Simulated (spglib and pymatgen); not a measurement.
```yaml
crystal:
  lattice:
    - [4.14407, 0.00000, 0.00000]
    - [-2.07204, 3.58887, 0.00000]
    - [0.00000, 0.00000, 5.47558]
  atoms:
    - { symbol: Sn, position: [0.66667, 0.33333, 0.75000] }
    - { symbol: Sn, position: [0.33333, 0.66667, 0.25000] }
    - { symbol: Pt, position: [0.00000, 0.00000, 0.50000] }
    - { symbol: Pt, position: [0.00000, 0.00000, 0.00000] }
```

### Question
Compute the reciprocal basis b1, b2, b3 (a_i·b_j = 2π δ_ij).

### Answer
rows in 1/Å:
```
1.5162  0.8754  0.0000
0.0000  1.7507  0.0000
0.0000  0.0000  1.1475
```

Zone volume 3.046 Å⁻³.

### Question
Reduce the Γ-centred 6×6×4 Monkhorst–Pack mesh by symmetry and time reversal: how many points are left?

### Answer
21 of 144.

### Question
Which high-symmetry points and path would a band plot use?

### Answer
Several could match; the one computed here: the path of Hinuma et al. (seekpath, lattice type hP2): Γ–M, M–K, K–Γ, Γ–A, A–L, L–H, H–A, L–M, H–K.

```
point      k1      k2      k3
-----  ------  ------  ------
Γ      0.0000  0.0000  0.0000
M      0.5000  0.0000  0.0000
K      0.3333  0.3333  0.0000
A      0.0000  0.0000  0.5000
L      0.5000  0.0000  0.5000
H      0.3333  0.3333  0.5000
```

The structure is the DFT-relaxed one (GGA, GGA+U or r2SCAN) of Materials Project entry mp-19856. Analysis: spglib and pymatgen, 0.01 Å.
